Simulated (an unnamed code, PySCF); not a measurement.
The PySCF input:
```python
from pyscf import gto, scf, dft

mol = gto.M(
    atom='''
F    -1.797752    1.188896   -0.240304
C    -1.513797   -0.032860   -0.039150
F    -1.796453   -0.484531    1.114055
F    -1.734198   -0.820029   -1.011554
I     1.076197    0.023361    0.027832
''',
    basis='sto-3g',
    charge=1,
    spin=1,
    verbose=3,
)

mf = dft.UKS(mol)
mf.xc = 'camb3lyp'
mf.grids.atom_grid = (99, 590)
mf.grids.prune = None
mf.kernel()
```

Question: Convert this to an input for the unnamed code.

Answer: Several could match; the one computed here: 
Input for the unnamed code:
```yaml
crystal:
  periodic: [false, false, false]
  atoms:
    - {symbol: F, position_ang: [-1.79775199, 1.18889649, -0.24030352]}
    - {symbol: C, position_ang: [-1.51379715, -0.03285996, -0.03914968]}
    - {symbol: F, position_ang: [-1.79645323, -0.48453101, 1.11405492]}
    - {symbol: F, position_ang: [-1.73419829, -0.82002900, -1.01155405]}
    - {symbol: I, position_ang: [1.07619650, 0.02336097, 0.02783249]}
basis:
  gaussian:
    orbitals: STO-3G
hamiltonian:
  xc: cam_b3lyp
total_charge: 1
magnetization: {spin_polarized: true, initial_magnetization: 1}
accuracy: high
```

Both were run: PySCF gave -7185.446586 Eh and the unnamed code -7185.446587 Eh, 0.000 mEh apart.
